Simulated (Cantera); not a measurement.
What does this Cantera script print?

```python
import numpy as np
import cantera as ct

gas_names = """
    O2 F2
""".split()
cond_names = """
    Li(L) LiF(L) Li2O(s)
""".split()


# ... load() reads the species with a 1 bar reference pressure and builds the phases ...
species = {s.name: s for s in load("nasa_gas.yaml", gas_names) + load("nasa_condensed.yaml", cond_names)}
T = 1650
g = {n: (s.thermo.h(T) - T * s.thermo.s(T)) / (ct.gas_constant * T * np.log(10)) for n, s in species.items()}
valid = cond_names  # the entries whose range holds T


def stable(la, lb):
    # potentials (over RT ln 10) of the two non-metals from log10 p(O2) and log10 p(F2) in bar
    mu = {}
    mu["O"] = (g["O2"] + la) / 2
    mu["F"] = (g["F2"] + lb) / 2
    cost = {}
    for n in valid:
        c = species[n].composition
        cost[n] = (g[n] - sum(c.get(e, 0) * m for e, m in mu.items())) / c["Li"]
    return min(cost, key=cost.get)


results = []
for lb in [0, -2.1, -4.2, -6.2, -8.3, -10.4, -12.5, -14.6, -16.7, -18.8, -20.8, -22.9, -25]:
    row = [stable(la, lb) for la in [-11, -10.2, -9.4, -8.6, -7.8, -7, -6.2, -5.4, -4.6, -3.8, -3, -2.2, -1.4, -0.6, 0.2, 1]]
    results.append(row)
    print(f"{lb:6.1f}  " + " ".join(f"{valid.index(n):x}" for n in row))
print("key: " + ", ".join(f"{i:x} {n}" for i, n in enumerate(valid)))
```

It prints:

```
   0.0  1 1 1 1 1 1 1 1 1 1 1 1 1 1 1 1
  -2.1  1 1 1 1 1 1 1 1 1 1 1 1 1 1 1 1
  -4.2  1 1 1 1 1 1 1 1 1 1 1 1 1 1 1 1
  -6.2  1 1 1 1 1 1 1 1 1 1 1 1 1 1 1 1
  -8.3  1 1 1 1 1 1 1 1 1 1 1 1 1 1 1 1
 -10.4  1 1 1 1 1 1 1 1 1 1 1 1 1 1 1 1
 -12.5  1 1 1 1 1 1 1 1 1 1 1 1 1 1 1 1
 -14.6  1 1 1 1 1 1 1 1 1 1 1 1 1 1 1 1
 -16.7  1 1 1 1 1 1 1 1 1 1 1 1 1 1 1 1
 -18.8  1 1 1 1 1 1 1 1 1 1 1 1 2 2 2 2
 -20.8  1 1 1 1 1 1 1 2 2 2 2 2 2 2 2 2
 -22.9  1 1 2 2 2 2 2 2 2 2 2 2 2 2 2 2
 -25.0  2 2 2 2 2 2 2 2 2 2 2 2 2 2 2 2
key: 0 Li(L), 1 LiF(L), 2 Li2O(s)
```

Cantera with NASA thermochemical tables; ideal gases at 1 bar, condensed phases pure. Not in the tables: the peroxide.
